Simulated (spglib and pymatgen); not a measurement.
```
Sm(AgGe)2
1.0
   -2.12094     2.12094     5.55176
    2.12094    -2.12094     5.55176
    2.12094     2.12094    -5.55176
Sm Ag Ge
1 2 2
Cartesian
  0.00000   0.00000   0.00000
  2.12094   0.00000   2.77588
  0.00000   2.12094   2.77588
  0.00000   0.00000   4.34381
  0.00000   0.00000   6.75971
```

Problem. Give the reciprocal lattice vectors (with 2π) and the volume of the Brillouin zone.

Solution. rows in 1/Å:
```
0.0000  1.4812  0.5659
1.4812  0.0000  0.5659
1.4812  1.4812  0.0000
```

Zone volume 2.483 Å⁻³.

Problem. Reduce the Γ-centred 14×14×14 Monkhorst–Pack mesh by symmetry and time reversal: how many points are left?

Solution. 244 of 2744.

Coordinates from mp-972680 of the Materials Project (computed, not measured). By spglib and pymatgen, symprec 0.01 Å.
